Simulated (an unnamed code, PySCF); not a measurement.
This PySCF input computes a r2SCAN/def2-TZVPD energy:

```python
from pyscf import gto, scf, dft

mol = gto.M(
    atom='''
    B    -0.00000000   -0.00000000   -0.81583074
    N     0.00000000    0.00000000    0.38359459
    H     0.00000000    0.00000000    1.39399155
    ''',
    basis='def2-tzvpd',
    charge=1,
    spin=0,
    verbose=4,
)

mf = dft.RKS(mol, xc='r2scan').density_fit(auxbasis='def2-universal-jkfit')
mf.grids.level = 4
mf.conv_tol = 1e-9
mf.max_cycle = 100
mf.max_memory = 1500
mf.kernel()
if not mf.converged:
    mf = mf.newton()
    mf.kernel(mf.make_rdm1())
mf.analyze()
```

Question: Write an input for the same energy in the unnamed code and say what it gives.

Answer: 
Input for the unnamed code:
```yaml
crystal:
  periodic: [false, false, false]
  atoms:
    - {symbol: B, position_ang: [-0.00000000, -0.00000000, -0.81583074]}
    - {symbol: N, position_ang: [0.00000000, 0.00000000, 0.38359459]}
    - {symbol: H, position_ang: [0.00000000, 0.00000000, 1.39399155]}
basis:
  gaussian:
    orbitals: def2-TZVPD
hamiltonian:
  xc: {name: r2SCAN}
total_charge: 1
output: {forces: true}
```
It gives -79.65782 Eh, and PySCF -79.65784 Eh, a difference of 0.02 mEh, from the treatment of integrals and grids.
